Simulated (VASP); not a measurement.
**Lattice of LiErS2, functional by functional**

Which functional gives which lattice for LiErS2? The starting structure is a computed structure from the Materials Project. The first relaxation on each setting starts from this cell expanded by 3 % in volume.

Main program and level: VASP 6.6.1; Kohn-Sham DFT with plane waves and PAW; PBEsol, LDA, PBE, PBEsol + D3(BJ), r2SCAN and r2SCAN + rVV10.

## (1) Set-up

It takes space group R-3m (No. 166, trigonal). Conventional cell: a = 3.862 Å, b = 3.862 Å, c = 18.351 Å, α = 90.00°, β = 90.00°, γ = 120.00°. Er has 6 S at 2.70 Å nearest. Nearest to S lie 3 Er at 2.70 Å and 3 Li at 2.71 Å. Nearest to Li lie 6 S at 2.71 Å. Farther neighbours and most contacts between anions are not listed.

Structure file:

```xyz
4
Lattice="-3.8617 0.0000 0.0000 1.9308 -3.3443 0.0000 1.9308 1.1148 6.1171" Properties=species:S:1:pos:R:3 pbc="T T T"
Er    0.0000    0.0000    0.0000
S     0.0000   -2.2295    1.5226
S     0.0000    0.0000    4.5945
Li    1.9308   -1.1148    3.0585
```

## (2) Relaxation with PBEsol

PBEsol restores the gradient expansion of exchange and is tuned for the cells of solids. This run starts from the cell of an earlier relaxation, which isn't shown; the restart sets up the plane waves anew.

Contents of INCAR:

```
SYSTEM = LiErS2
PREC = Accurate
ENCUT = 650
EDIFF = 1E-06
NELM = 100
ISMEAR = 0
SIGMA = 0.03
LREAL = .FALSE.
ALGO = Normal
GGA = PS
NBANDS = 20
ISPIN = 2
MAGMOM = 0 0 0 0
LASPH = .TRUE.
LMAXMIX = 6
LORBIT = 11
LWAVE = .FALSE.
LCHARG = .FALSE.
KPAR = 8
IBRION = 2
NSW = 50
ISIF = 3
EDIFFG = -0.006
```

Contents of POSCAR:

```
LiErS2
1.0
   -3.8229835177      0.0000000000      0.0000000000
    1.9114917588     -3.3108008446      0.0000000000
    1.9114917588      1.1036002815      6.0576756872
Er S Li
1 2 1
Direct
    0.0000000000      0.0000000000      0.0000000000
    0.5006770989      0.7503385494      0.2510156483
    0.4993229011      0.2496614506      0.7489843517
    0.0000000000      0.5000000000      0.5000000000
```

Contents of KPOINTS:

```
Automatic mesh
0
Gamma
8 8 8
0 0 0
```

PAW data sets: Er_3, S and Li_sv (PBE family, release 64).

The run is started by

```console
$ mpirun -np 8 vasp_std
```

Output:

```text
[banner, memory and clock lines left out]
running    8 mpi-ranks, on    1 nodes
 distrk:  each k-point on    1 cores,    8 groups
 distr:  one band on    1 cores,    1 groups

 POSCAR found type information on POSCAR ErS Li
 POSCAR found :  3 types and       4 ions
|                                                                             |
|           W    W    AA    RRRRR   N    N  II  N    N   GGGG   !!!           |
|           W    W   A  A   R    R  NN   N  II  NN   N  G    G  !!!           |
|           W    W  A    A  R    R  N N  N  II  N N  N  G       !!!           |
|           W WW W  AAAAAA  RRRRR   N  N N  II  N  N N  G  GGG   !            |
|           WW  WW  A    A  R   R   N   NN  II  N   NN  G    G                |
|           W    W  A    A  R    R  N    N  II  N    N   GGGG   !!!           |
|                                                                             |
|     For optimal performance we recommend to set                             |
|       NCORE = 2 up to number-of-cores-per-socket                            |
|     NCORE specifies how many cores store one orbital (NPAR=cpu/NCORE).      |
|     This setting can greatly improve the performance of VASP for DFT.       |
|     The default, NCORE=1 might be grossly inefficient on modern             |
|     multi-core architectures or massively parallel machines. Do your        |
|     Unfortunately you need to use the default for GW and RPA                |
|     calculations (for HF NCORE is supported but not extensively tested      |
|     yet).                                                                   |
|                                                                             |

|                                                                             |
|               ----> ADVICE to this user running VASP <----                  |
|                                                                             |
|     You enforced a specific xc type in the INCAR file but a different       |
|     [... a line on the potential file left out ...]
|     I HOPE YOU KNOW WHAT YOU ARE DOING!                                     |
|                                                                             |

 LDA part: xc-table for (Slater+PW92), standard interpolation
 POSCAR, INCAR and KPOINTS ok, starting setup
 FFT: planning ... GRIDC
 FFT: planning ... GRID_SOFT
 FFT: planning ... GRID
 WAVECAR not read
 entering main loop
       N       E                     dE             d eps       ncg     rms          rms(c)
DAV:   1     0.128638268201E+03    0.12864E+03   -0.12155E+04  7912   0.139E+03
DAV:   2    -0.123967588391E+02   -0.14104E+03   -0.13549E+03  8852   0.390E+02
DAV:   3    -0.228318302710E+02   -0.10435E+02   -0.10337E+02  9192   0.790E+01
DAV:   4    -0.236834324770E+02   -0.85160E+00   -0.84702E+00  9144   0.133E+01
DAV:   5    -0.238140671364E+02   -0.13063E+00   -0.13050E+00  8628   0.371E+00    0.271E+01
DAV:   6    -0.232704067146E+02    0.54366E+00   -0.14280E+00  9464   0.904E+00    0.183E+01
DAV:   7    -0.232827030659E+02   -0.12296E-01   -0.58502E-01  9672   0.629E+00    0.130E+00
DAV:   8    -0.232565031585E+02    0.26200E-01   -0.13053E-01  9184   0.272E+00    0.413E-01
DAV:   9    -0.232564464316E+02    0.56727E-04   -0.49409E-03  7488   0.423E-01    0.245E-01
DAV:  10    -0.232564545386E+02   -0.81071E-05   -0.62904E-04  7612   0.139E-01    0.126E-01
DAV:  11    -0.232564799143E+02   -0.25376E-04   -0.16114E-04  9536   0.115E-01    0.807E-02
DAV:  12    -0.232564789503E+02    0.96407E-06   -0.94427E-06  8056   0.226E-02
   1 F= -.23256479E+02 E0= -.23256479E+02  d E =-.232565E+02  mag=    -0.0000
 curvature:   0.00 expect dE= 0.000E+00 dE for cont linesearch  0.000E+00
 trial: gam= 0.00000 g(F)=  0.231E-05 g(S)=  0.277E-04 ort = 0.000E+00 (trialstep = 0.100E+01)
 search vector abs. value=  0.300E-04
 bond charge predicted
       N       E                     dE             d eps       ncg     rms          rms(c)
DAV:   1    -0.232565507416E+02   -0.70827E-04   -0.15373E-03  8448   0.380E-01    0.935E-02
DAV:   2    -0.232564971282E+02    0.53613E-04   -0.16987E-04  7976   0.750E-02    0.387E-02
DAV:   3    -0.232564805152E+02    0.16613E-04   -0.33039E-05  8828   0.558E-02    0.149E-02
DAV:   4    -0.232564790398E+02    0.14753E-05   -0.24389E-06  7032   0.194E-02    0.126E-02
DAV:   5    -0.232564779717E+02    0.10681E-05   -0.24971E-07  3732   0.117E-02    0.321E-03
DAV:   6    -0.232564778468E+02    0.12494E-06   -0.15174E-07  3284   0.521E-03
   2 F= -.23256478E+02 E0= -.23256478E+02  d E =0.110348E-05  mag=    -0.0000
 trial-energy change:    0.000001  1 .order   -0.000004   -0.000030    0.000022
 step:   0.4316(harm=  0.5785)  dis= 0.00010  next Energy=   -23.256485 (dE=-0.606E-05)
 reached required accuracy - stopping structural energy minimisation
```

It took 2 min on 8 MPI ranks of AMD EPYC 7R43, shared host; peak memory 3.2 GiB.

The logs omit lines about the potential files and the build; timing stands in the text.

From OUTCAR (step 2):

```text
ion  position               nearest neighbor table
   1  0.000  0.000  0.000-   2 2.68   3 2.68   2 2.68   3 2.68   3 2.68   2 2.68
   2  0.501  0.750  0.251-   4 2.67   4 2.67   4 2.67   1 2.68   1 2.68   1 2.68
   3  0.499  0.250  0.749-   4 2.67   4 2.67   4 2.67   1 2.68   1 2.68   1 2.68
   4  0.000  0.500  0.500-   2 2.67   3 2.67   2 2.67   3 2.67   2 2.67   3 2.67

  LATTYP: Found a trigonal (rhomboedric) cell.
 ALAT       =     6.4472605854
 COS(alpha) =     0.8241977586

 Subroutine GETGRP returns: Found 12 space group operations
 (whereof 12 operations were pure point group operations)

The static configuration has the point symmetry D_3d.

 Found     65 irreducible k-points:

   k-points           NKPTS =     65   k-points in BZ     NKDIM =     65   number of bands    NBANDS=     20

   dimension x,y,z NGX =    32 NGY =   32 NGZ =   54
   dimension x,y,z NGXF=    64 NGYF=   64 NGZF=  108

   ENCUT  =  650.0 eV  47.77 Ry    6.91 a.u.   7.95  7.95 13.40*2*pi/ulx,y,z

   NELECT =      24.0000    total number of electrons

 k-points in reciprocal lattice and weights: Automatic mesh
   0.00000000  0.00000000  0.00000000       0.002
   0.12500000 -0.00000000  0.00000000       0.012
   0.25000000 -0.00000000  0.00000000       0.012
   0.37500000  0.00000000  0.00000000       0.012
   0.50000000 -0.00000000  0.00000000       0.006
   0.00000000  0.12500000  0.00000000       0.012
   0.12500000  0.12500000  0.00000000       0.023
   0.25000000  0.12500000  0.00000000       0.023
   0.37500000  0.12500000 -0.00000000       0.023
[...]
0.12500000  0.12500000  0.37500000       0.012
   0.00000000  0.00000000  0.50000000       0.002

 average (electrostatic) potential at core
       1 -33.0920       2 -86.9414       3 -86.9414       4 -60.5881

 E-fermi :   3.2993

 spin component 1
 k-point     1 :       0.0000    0.0000    0.0000
  band No.  band energies     occupation
    ...
      8       1.1407      1.00000
      9       1.1407      1.00000
     10       2.8804      1.00000
     11       2.8804      1.00000
     12       3.0157      1.00000
     13       6.4673      0.00000
     14       6.4673      0.00000
     15       6.9989      0.00000
     16       7.5833      0.00000
     17       7.8538      0.00000
    ...

 k-point     2 :       0.1250   -0.0000    0.0000
  band No.  band energies     occupation
    ...
      8       0.8934      1.00000
      9       1.1498      1.00000
     10       2.0390      1.00000
     11       2.7243      1.00000
     12       2.9630      1.00000
     13       6.3020      0.00000
     14       6.8139      0.00000
     15       7.1089      0.00000
     16       8.0289      0.00000
     17       8.3354      0.00000
    ...

 k-point     3 :       0.2500   -0.0000    0.0000
  band No.  band energies     occupation
    ...
      8       0.4059      1.00000
      9       0.8293      1.00000
     10       1.1744      1.00000
     11       2.3746      1.00000
     12       2.5852      1.00000
     13       5.8593      0.00000
     14       7.2738      0.00000
     15       7.4888      0.00000
     16       8.6675      0.00000
     17       8.7900      0.00000
    ...

 k-point     4 :       0.3750    0.0000    0.0000
  band No.  band energies     occupation
    ...
      8      -0.0706      1.00000
      9       1.2274      1.00000
     10       1.2469      1.00000
     11       1.9783      1.00000
     12       2.0852      1.00000
     13       5.2157      0.00000
     14       7.5499      0.00000
     15       8.2595      0.00000
     16       8.9898      0.00000
     17       9.3999      0.00000
    ...

 k-point     5 :       0.5000   -0.0000    0.0000
  band No.  band energies     occupation
    ...
      8      -0.0632      1.00000
      9       1.3394      1.00000
     10       1.6460      1.00000
     11       1.7483      1.00000
     12       1.9042      1.00000
     13       4.7845      0.00000
     14       8.0341      0.00000
     15       8.3954      0.00000
     16       8.9002      0.00000
     17       9.0524      0.00000
    ...

 k-point     6 :       0.0000    0.1250    0.0000
  band No.  band energies     occupation
    ...
      8       0.8730      1.00000
      9       1.1663      1.00000
     10       2.1518      1.00000
     11       2.6671      1.00000
     12       2.9403      1.00000
     13       6.3136      0.00000
     14       6.8633      0.00000
     15       7.1557      0.00000
     16       7.9437      0.00000
     17       8.2552      0.00000
    ...

  Total       -0.0203200     -0.0203200     -0.0186508     -0.0000000      0.0000000      0.0000000
  in kB       -0.4241901     -0.4241901     -0.3893443     -0.0000000      0.0000000      0.0000000
  external PRESSURE =      -0.4125749 kB  Pullay stress =       0.0000000 kB

  energy-cutoff  :      650.00
  volume of cell :       76.75
      direct lattice vectors                 reciprocal lattice vectors
    -3.824356245 -0.000000000  0.000000000    -0.261481916 -0.150966655  0.110022888
     1.912178122 -3.311989661 -0.000000000     0.000000000 -0.301933310  0.055011444
     1.912178122  1.103996554  6.059345276     0.000000000  0.000000000  0.165034332

 POSITION                                       TOTAL-FORCE (eV/Angst)
 -----------------------------------------------------------------------------------
      0.00000      0.00000      0.00000         0.000000      0.000000      0.000000
     -0.00000     -2.20799      1.52123         0.000000      0.000000     -0.004479
      0.00000     -0.00000      4.53812        -0.000000     -0.000000      0.004479
      1.91218     -1.10400      3.02967         0.000000     -0.000000      0.000000
 -----------------------------------------------------------------------------------
    total drift:                               -0.000000      0.000000      0.000000

  FREE ENERGIE OF THE ION-ELECTRON SYSTEM (eV)
  ---------------------------------------------------
  free  energy   TOTEN  =       -23.2564778468 eV

  energy  without entropy=      -23.2564778468  energy(sigma->0) =      -23.25647785

 reached required accuracy - stopping structural energy minimisation

 total charge
# of ion       s       p       d       tot
------------------------------------------
    1        0.380   6.920   1.207   8.508
    2        1.316   2.456   0.000   3.772
    3        1.316   2.456   0.000   3.772
    4        2.007   0.040   0.000   2.047
--------------------------------------------------
tot          5.019  11.872   1.207  18.098

 magnetization (x)
# of ion       s       p       d       tot
------------------------------------------
    1        0.000  -0.000  -0.000  -0.000
    2       -0.000   0.000   0.000   0.000
    3       -0.000   0.000   0.000   0.000
    4       -0.000  -0.000   0.000  -0.000
--------------------------------------------------
tot         -0.000   0.000  -0.000  -0.000

[... 2 further parts left out ...]
```

The data set Er_3 holds the 4f electrons frozen in the core, so no f bands or f moments appear. The PAW data sets were made with PBE, which is usual practice but a small mismatch for other functionals. The run keeps the 12 symmetry operations of its start, so it cannot find a distortion of lower symmetry.

With PBEsol the relaxed cell holds 19.187 Å³ an atom, -2.85 % against the starting cell, with a = 3.824 Å and c = 18.178 Å.

## (3) Relaxation with LDA

LDA, the lowest rung, knows the local density alone. This run starts from the cell of an earlier relaxation, which isn't shown; the restart sets up the plane waves anew.

Changes to INCAR since step 2:

```diff
@@ -9,3 +9,3 @@
 ALGO = Normal
-GGA = PS
+GGA = CA
 NBANDS = 20
```

Contents of POSCAR:

```
LiErS2
1.0
   -3.7892481054      0.0000000000      0.0000000000
    1.8946240527     -3.2815851205      0.0000000000
    1.8946240527      1.0938617068      5.9725509296
Er S Li
1 2 1
Direct
    0.0000000000      0.0000000000      0.0000000000
    0.5022377489      0.7511188745      0.2533566234
    0.4977622511      0.2488811255      0.7466433766
    0.0000000000      0.5000000000      0.5000000000
```

KPOINTS is that of step 2.

The run is started by

```console
$ mpirun -np 8 vasp_std
```

Output:

```text
[banner, memory and clock lines left out]
running    8 mpi-ranks, on    1 nodes
[...]
[... a notice as in an earlier step ...]

 [... a notice as in an earlier step ...]

 LDA part: xc-table for (Slater(with rela. corr.)+CA(PZ))
 , standard interpolation
 POSCAR, INCAR and KPOINTS ok, starting setup
[...]
entering main loop
       N       E                     dE             d eps       ncg     rms          rms(c)
DAV:   1     0.126845167061E+03    0.12685E+03   -0.12105E+04  7940   0.139E+03
DAV:   2    -0.138839223617E+02   -0.14073E+03   -0.13512E+03  8772   0.389E+02
DAV:   3    -0.240147569385E+02   -0.10131E+02   -0.10065E+02  9168   0.785E+01
DAV:   4    -0.248327775713E+02   -0.81802E+00   -0.81303E+00  9032   0.129E+01
[...]
DAV:  11    -0.243339346911E+02   -0.44912E-05   -0.10093E-04  9432   0.843E-02    0.381E-02
DAV:  12    -0.243339361903E+02   -0.14992E-05   -0.52454E-06  7136   0.171E-02    0.290E-02
DAV:  13    -0.243339357946E+02    0.39574E-06   -0.13135E-06  4264   0.113E-02
   1 F= -.24333936E+02 E0= -.24333936E+02  d E =-.243339E+02  mag=     0.0000
[...]
reached required accuracy - stopping structural energy minimisation
```

Elapsed: 75 s, on 8 MPI ranks; peak memory 2.6 GiB; 9.8 min of CPU time.

From OUTCAR (step 3):

```text
  Total       -0.0018380     -0.0018380     -0.0022003      0.0000000      0.0000000      0.0000000
  in kB       -0.0396514     -0.0396514     -0.0474670      0.0000000      0.0000000      0.0000000
  external PRESSURE =      -0.0422566 kB  Pullay stress =       0.0000000 kB

 POSITION                                       TOTAL-FORCE (eV/Angst)
 -----------------------------------------------------------------------------------
      0.00000      0.00000      0.00000        -0.000000      0.000000      0.000000
      0.00000     -2.18772      1.51319        -0.000000      0.000000     -0.000636
     -0.00000      0.00000      4.45937         0.000000     -0.000000      0.000636
      1.89462     -1.09386      2.98628        -0.000000      0.000000      0.000000
 -----------------------------------------------------------------------------------
    total drift:                                0.000000     -0.000000      0.000000

  FREE ENERGIE OF THE ION-ELECTRON SYSTEM (eV)
  ---------------------------------------------------
  free  energy   TOTEN  =       -24.3339357946 eV

  energy  without entropy=      -24.3339357946  energy(sigma->0) =      -24.33393579

 magnetization (x)
# of ion       s       p       d       tot
------------------------------------------
    1        0.000   0.000   0.000   0.000
    2       -0.000  -0.000   0.000  -0.000
    3       -0.000  -0.000   0.000  -0.000
    4       -0.000  -0.000   0.000  -0.000
--------------------------------------------------
tot         -0.000   0.000   0.000   0.000

[... 2 parts as in an earlier step ...]

[... 2 further parts left out ...]
[key lines of the parts left out:]
E-fermi :   3.3286
```

With LDA the relaxed cell holds 18.567 Å³ an atom, -5.99 % against the starting cell, with a = 3.789 Å and c = 17.918 Å. That is -3.23 % from PBEsol.

(Continued in part 2 of 2.)

[Lines on the potential files, build, host, timing and source positions are cut from VASP's logs without a mark.]

[Logs are printed without paths, hosts, clocks, repeated set-up lines and the standing remarks that a program may print on its own settings, such as how far it seeks lower states.]

[Hosts, paths, dates, database ids (printed as entryN), source tags and the programs' standing remarks are cut or masked in the printed files.]
